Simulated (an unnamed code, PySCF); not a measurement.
Gas-phase reaction (SMILES): C=C(Cl)Cl + 4 [H][H] (H2) → 2 C (CH4) + 2 Cl (HCl); energy of full hydrogenation.

Geometries: B3LYP-D3(BJ)/def2-TZVP minima from the unnamed code. Cores are frozen in the correlated levels unless marked. No spin-orbit coupling. No relativistic terms. Basis-set limits of correlation are two-point, X^-3; Hartree-Fock from the larger set. Unstable Hartree-Fock reference: C=C(Cl)Cl. Thermal terms are rigid-rotor harmonic-oscillator values from B3LYP-D3(BJ) frequencies (PySCF) at 298.15 K and 1 atm. 1 Eh = 627.5095 kcal/mol.

```csv
species,"E, CCSD(T)/CBS(cc-pV(T+d)Z,cc-pV(Q+d)Z) (unnamed code) (Eh)","E, PBE-D3(BJ)/def2-TZVPD (unnamed code + dftd3) (Eh)",H - E (Eh),G - E (Eh)
C=C(Cl)Cl,-996.82022,-997.37554,0.03879,0.00610
[H][H] (H2),-1.17450,-1.16598,0.01336,-0.00144
C (CH4),-40.45816,-40.46420,0.04840,0.02728
Cl (HCl),-460.37849,-460.62865,0.01000,-0.01120
```

Q: Work out ΔE and ΔH, ΔG, ΔS and the equilibrium constant at 298.15 K at the first level, then ΔH at the second.

A: 
1. ΔE = [2×(-40.45816) + 2×(-460.37849)] - [(-996.82022) + 4×(-1.17450)] = -0.15508 Eh = -97.3 kcal/mol at CCSD(T)/CBS(cc-pV(T+d)Z,cc-pV(Q+d)Z).
2. The terms H - E add up to 0.02457 Eh, so ΔH = (-0.15508 + (0.02457))×627.5095 = -81.9 kcal/mol.
3. The terms G - E add up to 0.03182 Eh, so ΔG = -77.3 kcal/mol, and ΔS = (0.02457 - (0.03182))×627509.5/298.15 = -15.3 cal/(mol K).
4. log10 K = -ΔG/(RT ln 10) = 56.7, with RT ln 10 = 1.3642 kcal/mol.
5. At PBE-D3(BJ)/def2-TZVPD the same steps give ΔE = -91.8 and ΔH = -76.3 kcal/mol, a shift of +5.6 from the first level.
6. Tabulated enthalpies of formation (C=C(Cl)Cl 0.7 kcal/mol, CRC Handbook; [H][H] (H2) 0.0 kcal/mol, zero by definition; C (CH4) -17.8 kcal/mol, ATcT 1.112; Cl (HCl) -22.0 kcal/mol, ATcT 1.112) give ΔH = -80.3, so the errors are -1.6 and +4.0 kcal/mol; the tables hold anharmonic motion, scalar relativity, which both levels lack, and core correlation, which the frozen-core level lacks. G2/97 and CRC values are older and not checked against later work.
